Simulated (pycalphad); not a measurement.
Computed with pycalphad from the COST 507 light-alloy database (1999), at 1 atm. No gas phase is included, though pure Al would boil below 2777 °C. These are 1990s assessments: newer ones move some temperatures and phases. Diffusion is slow at the low end, where real alloys seldom reach equilibrium.

Molar enthalpy of W-17.86Al (wt.%) in equilibrium (SER reference):

```json
[
 {"T (°C)": "2777", "H (kJ/mol)": "96.32", "phases": "liquid"},
 {"T (°C)": "2677", "H (kJ/mol)": "92.73", "phases": "liquid"},
 {"T (°C)": "2577", "H (kJ/mol)": "88.54", "phases": "liquid + bcc"},
 {"T (°C)": "2377", "H (kJ/mol)": "80.14", "phases": "liquid + bcc"},
 {"T (°C)": "2177", "H (kJ/mol)": "72.51", "phases": "liquid + bcc"},
 {"T (°C)": "1977", "H (kJ/mol)": "65.32", "phases": "liquid + bcc"},
 {"T (°C)": "1777", "H (kJ/mol)": "58.42", "phases": "liquid + bcc"},
 {"T (°C)": "1577", "H (kJ/mol)": "49.46", "phases": "AL2W + bcc"},
 {"T (°C)": "1477", "H (kJ/mol)": "46.30", "phases": "AL2W + bcc"},
 {"T (°C)": "1377", "H (kJ/mol)": "43.14", "phases": "AL2W + bcc"},
 {"T (°C)": "1177", "H (kJ/mol)": "24.92", "phases": "AL4W + bcc"},
 {"T (°C)": "977", "H (kJ/mol)": "18.74", "phases": "AL4W + bcc"},
 {"T (°C)": "777", "H (kJ/mol)": "12.61", "phases": "AL4W + bcc"},
 {"T (°C)": "577", "H (kJ/mol)": "6.44", "phases": "AL4W + bcc"},
 {"T (°C)": "377", "H (kJ/mol)": "0.67", "phases": "AL4W + bcc"}
]
```

Cooling from 2677 °C to 1577 °C, across the freezing range, releases 43.3 kJ/mol, or 480 J/g. The slope is 36 J/(mol K) in the liquid and 32 J/(mol K) just below the solidus, where it includes any heat of precipitation. Liquidus 2639 °C, solidus 1652 °C. Changes were sought between steps of 100 K, so a narrower field can be missed.

Database names, with the compositions (at.%) that they take in these runs: AL2W: Al 67 W 33; AL4W: Al 80 W 20.
